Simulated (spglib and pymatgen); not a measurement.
```cif
data_Eu12Sn20
_chemical_formula_sum 'Eu12 Sn20'
_space_group_name_H-M_alt 'Cmcm'
_space_group_IT_number 63
_space_group_name_Hall '-C 2c 2'
_cell_length_a 10.46818
_cell_length_b 8.45869
_cell_length_c 10.61569
_cell_angle_alpha 90.000
_cell_angle_beta 90.000
_cell_angle_gamma 90.000
loop_
_atom_site_label
_atom_site_type_symbol
_atom_site_symmetry_multiplicity
_atom_site_Wyckoff_symbol
_atom_site_fract_x
_atom_site_fract_y
_atom_site_fract_z
_atom_site_occupancy
Eu1 Eu 8 e 0.20552 0.00000 0.00000 1
Eu2 Eu 4 c 0.00000 0.36165 0.25000 1
Sn1 Sn 8 g 0.29535 0.21457 0.25000 1
Sn2 Sn 4 c 0.00000 0.03099 0.75000 1
Sn3 Sn 8 f 0.00000 0.69310 0.05090 1
```

Q: Do the factor-group analysis of the Γ-point phonons.

A: Point group mmm, 16 atoms in the primitive cell, 48 modes. Γ = 7Ag + 7B1g + 4B2g + 6B3g + 3Au + 7B1u + 8B2u + 6B3u. Acoustic: B1u + B2u + B3u. IR active: 6B1u + 7B2u + 5B3u. Raman active: 7Ag + 7B1g + 4B2g + 6B3g. Silent: 3Au. (Labels as in phonopy's character tables, standard setting.)

Q: Which tensor components does the point group allow?

A: 
- Point group = mmm
- Centre of inversion = yes
- Chiral (Sohncke) group = no
- Spontaneous polarisation = forbidden
- Dielectric tensor = 3 independent; non-zero ε11, ε22, ε33
- Piezoelectric tensor = all zero
- Elastic tensor = 9 independent; non-zero C11, C12, C13, C22, C23, C33, C44, C55, C66

(Cartesian frame: a along x, b in the xy plane; Voigt indices.)

Coordinates from mp-1212891 of the Materials Project (computed, not measured). (spglib and pymatgen; tolerance 0.01 Å.)
